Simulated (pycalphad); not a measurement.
Source of the numbers: pycalphad with the COST 507 light-alloy database (1999); pressure 1 atm. These are 1990s assessments: newer ones move some temperatures and phases. Amounts are mole fractions of atoms.

### Question
Give the equilibrium state of Sn-62.3Zn (wt.%) at 300 K.

### Answer
hcp (Zn), fraction 0.750, with >99.99 Zn wt.%; bct (Sn), fraction 0.250, with 0.08 Zn wt.%.

### Question
Give the equilibrium state of Sn-62.3Zn (wt.%) at 600 K.

### Answer
hcp (Zn), fraction 0.533, with 99.67 Zn wt.%; liquid, fraction 0.467, with 32.5 Zn wt.%.
